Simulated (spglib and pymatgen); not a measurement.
```
GdGaPd2
1.0
    7.44762     0.00000     0.00000
    0.00000     7.06552     0.00000
    0.00000     0.00000     5.62481
Gd Ga Pd
4 4 8
Direct
  0.46857   0.75000   0.35360
  0.03143   0.25000   0.85360
  0.96857   0.75000   0.14640
  0.53143   0.25000   0.64640
  0.11734   0.75000   0.64704
  0.38266   0.25000   0.14704
  0.61734   0.75000   0.85296
  0.88266   0.25000   0.35296
  0.31968   0.55151   0.91081
  0.18032   0.44849   0.41081
  0.31968   0.94849   0.91081
  0.18032   0.05151   0.41081
  0.81968   0.94849   0.58919
  0.68032   0.05151   0.08919
  0.81968   0.55151   0.58919
  0.68032   0.44849   0.08919
```

### Question
Compute the reciprocal basis b1, b2, b3 (a_i·b_j = 2π δ_ij).

### Answer
rows in 1/Å:
```
0.8437  0.0000  0.0000
0.0000  0.8893  0.0000
0.0000  0.0000  1.1170
```

Zone volume 0.8381 Å⁻³.

### Question
Reduce the Γ-centred 5×5×6 Monkhorst–Pack mesh by symmetry and time reversal: how many points are left?

### Answer
36 of 150.

Coordinates from mp-1106136 of the Materials Project (computed, not measured). (spglib and pymatgen; tolerance 0.01 Å.)
